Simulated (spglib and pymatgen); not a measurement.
**HPbBrO in Pnma**

Space group Pnma (No. 62); a = 7.505 Å, b = 4.149 Å, c = 10.179 Å, α = 90.00°, β = 90.00°, γ = 90.00°

```json
[
 {"atom": "H", "site": "4c", "symmetry": ".m.", "x": "0.2019", "y": "0.7500", "z": "0.1142"},
 {"atom": "Pb", "site": "4c", "symmetry": ".m.", "x": "0.1956", "y": "0.2500", "z": "0.9158"},
 {"atom": "Br", "site": "4c", "symmetry": ".m.", "x": "0.4456", "y": "0.2500", "z": "0.1799"},
 {"atom": "O", "site": "4c", "symmetry": ".m.", "x": "0.1223", "y": "0.7500", "z": "0.0383"}
]
```

Q: Expand the sites to the full conventional cell.

A: 16 atoms, in fractional coordinates:

```csv
atom,x,y,z
H,0.2019,0.7500,0.1142
H,0.2981,0.2500,0.6142
H,0.7019,0.7500,0.3858
H,0.7981,0.2500,0.8858
Pb,0.1956,0.2500,0.9158
Pb,0.3044,0.7500,0.4158
Pb,0.6956,0.2500,0.5842
Pb,0.8044,0.7500,0.0842
Br,0.0544,0.7500,0.6799
Br,0.4456,0.2500,0.1799
Br,0.5544,0.7500,0.8201
Br,0.9456,0.2500,0.3201
O,0.1223,0.7500,0.0383
O,0.3777,0.2500,0.5383
O,0.6223,0.7500,0.4617
O,0.8777,0.2500,0.9617
```

Coordinates from mp-643727 of the Materials Project (computed, not measured). Analysis: spglib and pymatgen, 0.01 Å.
